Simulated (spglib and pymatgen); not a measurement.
Simulated powder pattern, Co Kα, λ = 1.79026 Å (kinematic, ideal powder, no thermal factors, no anomalous dispersion; the 14 strongest lines at most, above 1 %, up to 2θ = 90°):

```csv
2θ (°),I/Imax (%)
22.87,42
25.32,100
28.63,91
39.38,31
42.43,15
46.03,20
48.74,44
50.05,16
51.98,12
59.27,14
64.94,27
67.65,14
69.27,14
75.57,12
```

Question: To which candidate does the pattern belong?
A) LiIrF6, R-3, hexagonal axes (No. 148), a = b = 4.9474 Å, c = 13.5443 Å, α = β = 90.00°, γ = 120.00°
B) LiTaF6, R-3, hexagonal axes (No. 148), a = b = 5.1693 Å, c = 13.5780 Å, α = β = 90.00°, γ = 120.00°
C) LiGaIr, P6₃/mmc (No. 194), a = b = 4.0406 Å, c = 5.4453 Å, α = β = 90.00°, γ = 120.00°
D) BaIrF6, R-3, hexagonal axes (No. 148), a = b = 7.4763 Å, c = 7.2706 Å, α = β = 90.00°, γ = 120.00°

Answer: A, LiIrF6, R-3, hexagonal axes (No. 148), a = b = 4.9474 Å, c = 13.5443 Å, α = β = 90.00°, γ = 120.00°

Other candidates: LiGaIr, DFT-relaxed, Materials Project mp-1207274; BaIrF6, DFT-relaxed, Materials Project mp-13545; LiTaF6, DFT-relaxed, Materials Project mp-1080679.

Structure: Materials Project mp-11172, relaxed with DFT. By spglib and pymatgen, symprec 0.01 Å.
